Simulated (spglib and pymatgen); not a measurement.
Film: K3Ni2F7, I4/mmm (No. 139), a = b = 4.0030 Å, c = 21.0141 Å, α = β = γ = 90.00°.

Substrate: TiO2, P4₂/mnm (No. 136), a = b = 4.5998 Å, c = 2.9592 Å, α = β = γ = 90.00°; face (001).

Find a small coincidence cell for low-index faces of K3Ni2F7 on TiO2 (001), and its misfit.

This is not unique; one that fits is lattice matching after Zur and McGill, cells up to 250 Å², about 3 % in length and 1 % in angle, strain as put on the film; geometry alone, chemistry at the interface ignored.

| film face | film meshes | substrate meshes | area (Å²) | side 1 (Å) | side 2 (Å) | angle (°) | strain 1 (%) | strain 2 (%) |
|---|---|---|---|---|---|---|---|---|
| (001) | 5 | 4 | 84.6 | 9.20 | 9.20 | 90.0 | +2.8 | +2.8 |
| (100) | none | – | – | – | – | – | – | – |
| (110) | none | – | – | – | – | – | – | – |
| (101) | none | – | – | – | – | – | – | – |

TiO2: Structure: Materials Project mp-2657, relaxed with DFT.

The structure is the DFT-relaxed one (GGA, GGA+U or r2SCAN) of Materials Project entry mp-560449. (spglib and pymatgen; tolerance 0.01 Å.)
